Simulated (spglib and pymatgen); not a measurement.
**Dy3Co6Sn5 in Immm**

```cif
data_Co12Dy6Sn10
_chemical_formula_sum 'Dy6 Co12 Sn10'
_space_group_name_H-M_alt 'Immm'
_space_group_IT_number 71
_space_group_name_Hall '-I 2 2'
_cell_length_a 4.31703
_cell_length_b 9.61620
_cell_length_c 12.34097
_cell_angle_alpha 90.000
_cell_angle_beta 90.000
_cell_angle_gamma 90.000
loop_
_atom_site_label
_atom_site_type_symbol
_atom_site_symmetry_multiplicity
_atom_site_Wyckoff_symbol
_atom_site_fract_x
_atom_site_fract_y
_atom_site_fract_z
_atom_site_occupancy
Dy1 Dy 4 i 0.00000 0.00000 0.31782 1
Dy2 Dy 2 a 0.00000 0.00000 0.00000 1
Co1 Co 8 l 0.00000 0.27287 0.10737 1
Co2 Co 4 h 0.00000 0.19546 0.50000 1
Sn1 Sn 8 l 0.00000 0.34104 0.32313 1
Sn2 Sn 2 d 0.00000 0.50000 0.00000 1
```

What layers does a cut along (010) meet, and what is the surface unit cell?

Surface mesh 4.317 Å × 12.341 Å, angle 90.0°, area 53.28 Å². The stacking repeats (up to a lateral shift) every 4.808 Å. Layers (atoms within 0.1 Å grouped), per mesh:

| layer | height (Å) | atoms | gap to next (Å) |
|---|---|---|---|
| 1 | 0.00 | Dy3 Sn | 1.53 |
| 2 | 1.53 | Sn2 | 0.35 |
| 3 | 1.88 | Co | 0.30 |
| 4 | 2.18 | Co2 | 0.44 |
| 5 | 2.62 | Co2 | 0.30 |
| 6 | 2.93 | Co | 0.35 |
| 7 | 3.28 | Sn2 | 1.53 |

The structure is the DFT-relaxed one (GGA, GGA+U or r2SCAN) of Materials Project entry mp-20703. Worked out with spglib and pymatgen to 0.01 Å.
